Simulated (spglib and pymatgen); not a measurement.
# EuGe3 structure problem

An unreduced description of a crystal follows.

```xyz
8
Lattice="4.1023 -3.0919 -6.2459 7.8335 -1.5139 -1.3209 2.2535 -4.4239 -0.2899" Properties=species:S:1:pos:R:3 pbc="T T T"
Eu     4.2578    -2.7968    -2.4049
Eu    12.5906    -6.6047    -7.4978
Ge     6.8382    -4.1787    -3.9171
Ge     9.2467    -5.7729    -3.5260
Ge     9.1426    -2.9770    -4.3429
Ge    10.0102    -5.2229    -5.9856
Ge     7.7059    -6.4246    -5.5598
Ge     7.6017    -3.6287    -6.3767
```

Problem. Determine the space group and list the independent atoms.

Solution. Hexagonal, point group 6/mmm, Pearson symbol hP8; the primitive cell holds 8 atoms. Sites, in one of the equivalent choices of origin:

Space group P6₃/mmc (No. 194); a = b = 6.377 Å, c = 4.973 Å, α = β = 90.00°, γ = 120.00°

```json
[
 {"atom": "Eu", "site": "2d", "symmetry": "-6m2", "x": "0.6667", "y": "0.3333", "z": "0.2500"},
 {"atom": "Ge", "site": "6h", "symmetry": "mm2", "x": "0.1377", "y": "0.2753", "z": "0.2500"}
]
```

Structure: Materials Project mp-1078610, relaxed with DFT. Worked out with spglib and pymatgen to 0.01 Å.
